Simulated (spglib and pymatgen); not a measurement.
La$_{2}$BiO$_{2}$ in I4/mmm

```cif
data_Bi2La4O4
_chemical_formula_sum 'La4 Bi2 O4'
_space_group_name_H-M_alt 'I4/mmm'
_space_group_IT_number 139
_space_group_name_Hall '-I 4 2'
_cell_length_a 4.07408
_cell_length_b 4.07408
_cell_length_c 14.20681
_cell_angle_alpha 90.000
_cell_angle_beta 90.000
_cell_angle_gamma 90.000
loop_
_atom_site_label
_atom_site_type_symbol
_atom_site_symmetry_multiplicity
_atom_site_Wyckoff_symbol
_atom_site_fract_x
_atom_site_fract_y
_atom_site_fract_z
_atom_site_occupancy
La1 La 4 e 0.00000 0.00000 0.33533 1
Bi1 Bi 2 a 0.00000 0.00000 0.00000 1
O1 O 4 d 0.00000 0.50000 0.25000 1
```

Task: What layers does a cut along (001) meet, and what is the surface unit cell?

Result: Surface mesh 4.074 Å × 4.074 Å, angle 90.0°, area 16.60 Å². The stacking repeats (up to a lateral shift) every 7.103 Å. Layers (atoms within 0.1 Å grouped), per mesh:

| layer | height (Å) | atoms | gap to next (Å) |
|---|---|---|---|
| 1 | 0.00 | La | 1.21 |
| 2 | 1.21 | O2 | 1.21 |
| 3 | 2.42 | La | 2.34 |
| 4 | 4.76 | Bi | 2.34 |

Coordinates from mp-1070601 of the Materials Project (computed, not measured). By spglib and pymatgen, symprec 0.01 Å.
